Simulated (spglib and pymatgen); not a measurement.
Space group Pnma (No. 62); a = 6.175 Å, b = 3.738 Å, c = 6.983 Å, α = 90.00°, β = 90.00°, γ = 90.00°

| atom | site | symmetry | x | y | z |
|---|---|---|---|---|---|
| Ta | 4c | .m. | 0.0158 | 0.2500 | 0.3128 |
| Fe | 4c | .m. | 0.1488 | 0.2500 | 0.9354 |
| Si | 4c | .m. | 0.2221 | 0.7500 | 0.1152 |

The cell is strained by -2 % along [110]; perpendicular directions and fractional coordinates are kept.

Which space group has the crystal after this change?

Monoclinic, point group 2/m (order 4, from 8), Pearson symbol mP12. (No energy is implied.) Sites in one of the equivalent settings:

Space group P2₁/c (No. 14); a = 3.718 Å, b = 6.983 Å, c = 6.085 Å, α = γ = 90.00°, β = 91.03°

```
atom  site  symmetry       x       y       z
----  ----  --------  ------  ------  ------
Ta      4e         1  0.2500  0.6872  0.0158
Fe      4e         1  0.2500  0.0646  0.1488
Si      4e         1  0.2500  0.3848  0.2779
```

Structure: Materials Project mp-1101943, relaxed with DFT. Worked out with spglib and pymatgen to 0.01 Å.
